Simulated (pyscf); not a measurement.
Thermochemistry of product channels of `[F][C]#[C][F]` + `[H]` [doublet] on the doublet surface, in kJ/mol, from CCSD(T)/def2-TZVPP + ΔMP2(QZVPP) energies (ideal gas, 1 atm, RRHO with modes under 100 cm⁻¹ raised to 100, one conformer, R ln 2 for rigid chiral ones). Structures and frequencies: ωB97X-D3(BJ)/def2-SVP in PySCF. MP2 and CC: frozen core, UHF for open shells. ΔMP2 is the change of the MP2 total energy from the triple- to the quadruple-zeta basis.

```json
[
 {"products": "`[FH]` + `[C]#[C][F]` [doublet]", "ΔE": "-56.9", "ΔH(298 K)": "-48.0", "ΔG(900 K)": "-89.8", "ΔG(1200 K)": "-100.1"},
 {"products": "`[F][C]=[CH][F]` [doublet]", "ΔE": "-283.7", "ΔH(298 K)": "-262.4", "ΔG(900 K)": "-177.8", "ΔG(1200 K)": "-146.2"},
 {"products": "`[CH]=[C]([F])[F]` [doublet]", "ΔE": "-316.3", "ΔH(298 K)": "-297.1", "ΔG(900 K)": "-212.0", "ΔG(1200 K)": "-180.7"},
 {"products": "`[F]` [doublet] + `[CH]#[C][F]`", "ΔE": "-56.9", "ΔH(298 K)": "-40.3", "ΔG(900 K)": "-50.9", "ΔG(1200 K)": "-52.5"}
]
```

These are energies of the channels, which say nothing of barriers. The CCSD(T) − MP2 part came from the unnamed code, without density fitting, on the same reference. A UHF reference is spin-contaminated (<S²> up to 0.98), which harms MP2 most. Left out: orbital degeneracy and the spin-orbit lowering of F.
